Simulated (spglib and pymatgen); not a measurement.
```cif
data_Au8In16Nd4
_chemical_formula_sum 'Nd4 In16 Au8'
_space_group_name_H-M_alt 'Pnma'
_space_group_IT_number 62
_space_group_name_Hall '-P 2ac 2n'
_cell_length_a 18.93339
_cell_length_b 4.71056
_cell_length_c 7.53939
_cell_angle_alpha 90.000
_cell_angle_beta 90.000
_cell_angle_gamma 90.000
loop_
_atom_site_label
_atom_site_type_symbol
_atom_site_symmetry_multiplicity
_atom_site_Wyckoff_symbol
_atom_site_fract_x
_atom_site_fract_y
_atom_site_fract_z
_atom_site_occupancy
Nd1 Nd 4 c 0.35785 0.25000 0.02600 1
In1 In 4 c 0.18811 0.25000 0.23634 1
In2 In 4 c 0.43211 0.25000 0.48872 1
In3 In 4 c 0.18498 0.25000 0.82648 1
In4 In 4 c 0.03556 0.25000 0.35471 1
Au1 Au 4 c 0.21863 0.75000 0.03414 1
Au2 Au 4 c 0.03921 0.25000 0.74376 1
```

Task: Do the factor-group analysis of the Γ-point phonons.

Result: Point group mmm, 28 atoms in the primitive cell, 84 modes. Γ = 14Ag + 7B1g + 14B2g + 7B3g + 7Au + 14B1u + 7B2u + 14B3u. Acoustic: B1u + B2u + B3u. IR active: 13B1u + 6B2u + 13B3u. Raman active: 14Ag + 7B1g + 14B2g + 7B3g. Silent: 7Au. (Labels as in phonopy's character tables, standard setting.)

Task: Which tensor components does the point group allow?

Result: Point group: mmm
Centre of inversion: yes
Chiral (Sohncke) group: no
Spontaneous polarisation: forbidden
Dielectric tensor: 3 independent; non-zero ε11, ε22, ε33
Piezoelectric tensor: all zero
Elastic tensor: 9 independent; non-zero C11, C12, C13, C22, C23, C33, C44, C55, C66

(Cartesian frame: a along x, b in the xy plane; Voigt indices.)

Structure: Materials Project mp-607126, relaxed with DFT. Worked out with spglib and pymatgen to 0.01 Å.
